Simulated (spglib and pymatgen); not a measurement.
**In2Pt2O7 structure problem**

```cif
data_In16O56Pt16
_chemical_formula_sum 'In16 Pt16 O56'
_space_group_name_H-M_alt 'Fd-3m :1'
_space_group_IT_number 227
_space_group_name_Hall 'F 4d 2 3 -1d'
_cell_length_a 10.01114
_cell_length_b 10.01114
_cell_length_c 10.01114
_cell_angle_alpha 90.000
_cell_angle_beta 90.000
_cell_angle_gamma 90.000
loop_
_atom_site_label
_atom_site_type_symbol
_atom_site_symmetry_multiplicity
_atom_site_Wyckoff_symbol
_atom_site_fract_x
_atom_site_fract_y
_atom_site_fract_z
_atom_site_occupancy
In1 In 16 d 0.62500 0.62500 0.62500 1
Pt1 Pt 16 c 0.12500 0.12500 0.12500 1
O1 O 8 b 0.50000 0.50000 0.50000 1
O2 O 48 f 0.00000 0.00000 0.21792 1
```

With the formal charges In +3, Pt +4, O -2, give the electrostatic site potentials and the Ewald energy per formula unit.

Ewald energy -439.65 eV per In2Pt2O7 (-42420 kJ/mol). Potentials: In (16d) -33.53 V, Pt (16c) -43.21 V, O (8b) 21.43 V, O (48f) 24.13 V (zero of potential: the cell average). This is the point-charge term alone, without repulsion, polarisation or covalency.

Coordinates from mp-755116 of the Materials Project (computed, not measured). (spglib and pymatgen; tolerance 0.01 Å.)
